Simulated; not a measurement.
# One base run on TeSe₂ (P1, 3 atoms in the cell) and variants with one or two settings moved

```xyz
3
Lattice="3.8856 0.0000 0.0000 -1.9428 3.3651 0.0000 0.0000 0.0000 6.2683" Properties=species:S:1:pos:R:3 pbc="T T T"
Te    -0.0539     0.0039    -0.1011
Se     0.0671     2.3062     1.6227
Se     1.9296     1.0550     4.7467
```

Base run A: the program with revPBE, default PAW files made with PBE, self-consistent single point.

Its settings: kpoints.mp_grid.grid = 5 5 3; hamiltonian.xc = revpbe; hamiltonian.pseudopotentials = {kind: paw} (the program's default PAW files); scf.occupations.method = gaussian; scf.occupations.width = 0.2 eV.

The starting cell was generated: these elements placed on a structure prototype, without a prior relaxation; it need not be a known phase or ordering of this composition. Its atoms were displaced at random. In the base run, with a pressure of about 9 GPa the cell is away from its equilibrium volume at this level. In the base run, forces exceed 1 eV/Å. The program's pressure includes its estimate of the finite-basis (Pulay) stress. A gap is left out here, as mesh or smearing make it unsure.

ΔF is the free energy per atom less that of run A. A dash stands where there is no value to compare (another energy zero or no entropy term, no result, no spin, no clean gap, or a mesh too coarse for one). Absolute energies have different zeros for different potentials, functionals, Hubbard and dispersion terms and are not compared across them.

Runs:
- B: kpoints.mp_grid.grid: 5 5 3 → 2 2 1; hamiltonian.xc: revpbe → pbe [PBE]
- C: kpoints.mp_grid.grid: 5 5 3 → 3 3 2
- D: 2 x 1 x 1 supercell, mesh divided and rounded up; kpoints.mp_grid.grid: 5 5 3 → 3 5 3
- E: kpoints.mp_grid.grid: 5 5 3 → 19 19 11
- F: scf.mixing.algorithm: default (the program chose MSR1) → msr1; scf.mixing.ndim: default → 20
- G: scf.mixing.preconditioner: default (the program chose Resta) → local_kerker
- H: scf.mixing.algorithm: default (the program chose MSR1) → broyden; scf.mixing.beta: default → 0.02

| run | ΔF (meV/atom) | pressure (GPa) | largest force (eV/Å) | k-points | valence electrons |
|---|---|---|---|---|---|
| A | 0.00 | 8.91 | 2.399 | 38 | 48 |
| B | – | 7.94 | 1.618 | 4 | 48 |
| C | -42.2 | 8.08 | 1.951 | 10 | 48 |
| D | -6.0 | 8.86 | 2.332 | 23 | 96 |
| E | -12.0 | 8.82 | 2.280 | 1986 | 48 |
| F | 0.00 | 8.91 | 2.399 | 38 | 48 |
| G | 0.00 | 8.91 | 2.399 | 38 | 48 |
| H | 0.00 | 8.91 | 2.399 | 38 | 48 |

Run E against A: The free energy goes down by 12.0 meV/atom, the pressure hardly changes (8.91 to 8.82 GPa) and the largest force goes from 2.399 to 2.280 eV/Å.

Run C against A: The free energy drops by 42.2 meV/atom, the pressure goes from 8.91 to 8.08 GPa and the largest force goes from 2.399 to 1.951 eV/Å.

Keys are those of the program.
